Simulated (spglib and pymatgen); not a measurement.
Simulated powder pattern, Co Kα, λ = 1.79026 Å (kinematic, ideal powder, no thermal factors, no anomalous dispersion; the 14 strongest lines at most, above 1 %, up to 2θ = 90°):

```json
[
 {"2θ (°)": "26.60", "I/Imax (%)": "24"},
 {"2θ (°)": "37.97", "I/Imax (%)": "20"},
 {"2θ (°)": "46.97", "I/Imax (%)": "100"},
 {"2θ (°)": "54.79", "I/Imax (%)": "48"},
 {"2θ (°)": "61.92", "I/Imax (%)": "11"},
 {"2θ (°)": "68.60", "I/Imax (%)": "8.6"},
 {"2θ (°)": "81.19", "I/Imax (%)": "32"},
 {"2θ (°)": "87.29", "I/Imax (%)": "6.3"}
]
```

To which candidate does the pattern belong?
(A) ZnS, R3m, hexagonal axes (No. 160), a = b = 3.8061 Å, c = 28.0558 Å, α = β = 90.00°, γ = 120.00°
(B) ZnS, P3m1 (No. 156), a = b = 3.8079 Å, c = 49.8181 Å, α = β = 90.00°, γ = 120.00°
(C) Ta3Si, P4₂/n, origin choice 1 (No. 86), a = b = 10.1744 Å, c = 5.1959 Å, α = β = γ = 90.00°
(D) TaZn3, Pm-3m (No. 221), a = b = c = 3.8908 Å, α = β = γ = 90.00°

D, TaZn3, Pm-3m (No. 221), a = b = c = 3.8908 Å, α = β = γ = 90.00°

Other candidates: Ta3Si, DFT-relaxed, Materials Project mp-568646; ZnS, DFT-relaxed, Materials Project mp-555779; ZnS, DFT-relaxed, Materials Project mp-555763.

Coordinates from mp-1187257 of the Materials Project (computed, not measured). Analysis: spglib and pymatgen, 0.01 Å.
